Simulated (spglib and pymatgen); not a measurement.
Simulated powder pattern, Co Kα, λ = 1.79026 Å (kinematic, ideal powder, no thermal factors, no anomalous dispersion; the 14 strongest lines at most, above 1 %, up to 2θ = 90°):

| 2θ (°) | I/Imax (%) |
|---|---|
| 40.60 | 37 |
| 40.92 | 100 |
| 43.66 | 11 |
| 47.85 | 25 |
| 49.66 | 34 |
| 50.56 | 67 |
| 64.18 | 16 |
| 66.01 | 19 |
| 66.76 | 7.3 |
| 78.77 | 12 |
| 83.01 | 10 |
| 83.88 | 11 |
| 85.25 | 16 |
| 87.12 | 13 |

Question: Pick the candidate that matches the pattern.
(A) HfPt3, P6₃/mmc (No. 194), a = b = 5.6630 Å, c = 9.2524 Å, α = β = 90.00°, γ = 120.00°
(B) HfGe2, Cmcm (No. 63), a = 3.7861 Å, b = 14.9757 Å, c = 3.7528 Å, α = β = γ = 90.00°
(C) GePt, Pnma (No. 62), a = 5.7560 Å, b = 3.7300 Å, c = 6.1116 Å, α = β = γ = 90.00°
(D) HfPt, Cmcm (No. 63), a = 3.3697 Å, b = 10.3203 Å, c = 4.2631 Å, α = β = γ = 90.00°

Answer: D, HfPt, Cmcm (No. 63), a = 3.3697 Å, b = 10.3203 Å, c = 4.2631 Å, α = β = γ = 90.00°

Other candidates: HfPt3, DFT-relaxed, Materials Project mp-11456; GePt, DFT-relaxed, Materials Project mp-542640; HfGe2, DFT-relaxed, Materials Project mp-13683.

Structure: Materials Project mp-1007691, relaxed with DFT. Analysis: spglib and pymatgen, 0.01 Å.
